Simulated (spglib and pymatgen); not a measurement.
**NaSm3GeS7 structure problem**

A powder of NaSm$_{3}$GeS$_{7}$ is hexagonal.

Simulated powder pattern, Cu Kα1, λ = 1.54056 Å (kinematic, ideal powder, no thermal factors, no anomalous dispersion; the 18 strongest lines at most, above 1 %, up to 2θ = 90°):

```csv
2θ (°),I/Imax (%)
18.15,17
20.19,31
23.14,27
25.29,100
26.81,21
30.42,19
34.17,19
35.28,17
35.34,40
36.78,34
36.84,30
40.01,29
40.99,26
47.31,16
48.49,17
49.98,22
51.03,16
67.28,14
```

### Question
Assign Miller indices and find the cell.

### Answer
Centring P, a = b = 10.150 Å, c = 5.873 Å, α = β = 90.00°, γ = 120.00°. Lines: 18.15° (1 0 -1 1), 20.19° (2 0 -2 0), 23.14° (1 1 -2 1), 25.29° (2 0 -2 1), 26.81° (1 2 -3 0)+(2 1 -3 0), 30.42° (0002), 34.17° (3 0 -3 1), 35.28° (1 1 -2 2), 35.34° (2 2 -4 0), 36.78° (2 0 -2 2), 36.84° (1 3 -4 0)+(3 1 -4 0), 40.01° (3 1 -4 1)+(1 3 -4 1), 40.99° (1 2 -3 2)+(2 1 -3 2), 47.31° (2 2 -4 2), 48.49° (3 1 -4 2)+(1 3 -4 2), 49.98° (1 4 -5 1)+(4 1 -5 1), 51.03° (2 0 -2 3), 67.28° (5 1 -6 2)+(1 5 -6 2). The structure behind the pattern has space group P6₃ (No. 173); the lines alone need not fix it.

Coordinates from mp-1190366 of the Materials Project (computed, not measured). (spglib and pymatgen; tolerance 0.01 Å.)
